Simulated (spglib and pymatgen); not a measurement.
# Rb$_{2}$VF$_{6}$ in Fm-3m

```cif
data_F24Rb8V4
_chemical_formula_sum 'Rb8 V4 F24'
_space_group_name_H-M_alt 'Fm-3m'
_space_group_IT_number 225
_space_group_name_Hall '-F 4 2 3'
_cell_length_a 8.47774
_cell_length_b 8.47774
_cell_length_c 8.47774
_cell_angle_alpha 90.000
_cell_angle_beta 90.000
_cell_angle_gamma 90.000
loop_
_atom_site_label
_atom_site_type_symbol
_atom_site_symmetry_multiplicity
_atom_site_Wyckoff_symbol
_atom_site_fract_x
_atom_site_fract_y
_atom_site_fract_z
_atom_site_occupancy
Rb1 Rb 8 c 0.25000 0.25000 0.25000 1
V1 V 4 a 0.00000 0.00000 0.00000 1
F1 F 24 e 0.00000 0.00000 0.21854 1
```

How many optical modes are there at Γ, of which symmetry, and which show in IR and Raman spectra?

Point group m-3m, 9 atoms in the primitive cell, 27 modes. Γ = A1g + Eg + T1g + 2T2g + 4T1u + T2u. Acoustic: T1u. IR active: 3T1u. Raman active: A1g + Eg + 2T2g. Silent: T1g + T2u. (Labels as in phonopy's character tables, standard setting.)

Structure: Materials Project mp-1209267, relaxed with DFT. Worked out with spglib and pymatgen to 0.01 Å.
